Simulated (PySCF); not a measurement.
Gas-phase reaction: 2 HF + Cl2 = F2 + 2 HCl

Method: PySCF energies plus ideal-gas RRHO corrections (1 bar). 'Table' is the NASA 1993 thermochemical table (part measured, part estimated). † marks an energy on the PBE0/def2-TZVP geometry and frequencies; other levels use their own. MP2 and CCSD(T) freeze the core. 6-31G* has spherical d functions here. All species are closed-shell singlets. MP2 isn't extrapolated to the basis-set limit; its ΔH°(298 K) is 319.7 kJ in def2-SVP and 372.9 kJ in def2-TZVPP. CCSD(T) isn't extrapolated to the basis-set limit; its ΔH°(298 K) is 298.0 kJ in def2-SVP and 345.1 kJ in def2-TZVPP. The harmonic model lacks anharmonicity and excited electronic states, which grow with temperature; levels with a mode under 35 cm⁻¹ are left out.

log10 K (1 bar standard state):

| T (K) | table | CCSD(T)/def2-TZVPP† | HF/6-31G* | M06-2X/def2-TZVP† | MP2/def2-SVP† | MP2/def2-TZVPP† |
|---|---|---|---|---|---|---|
| 500 | -37.4 | -35.8 | -31.8 | -38.1 | -33.1 | -38.7 |
| 1400 | -13.2 | -12.7 | -11.3 | -13.5 | -11.7 | -13.7 |
| 1800 | -10.2 | -9.8 | -8.7 | -10.4 | -9.1 | -10.6 |
| 2000 | -9.1 | -8.8 | -7.8 | -9.4 | -8.1 | -9.5 |
| 2500 | -7.2 | -7.0 | -6.2 | -7.4 | -6.4 | -7.6 |
Ten kJ in ΔG° is worth 1.04 decades in K at 500 K and 0.21 at 2500 K.
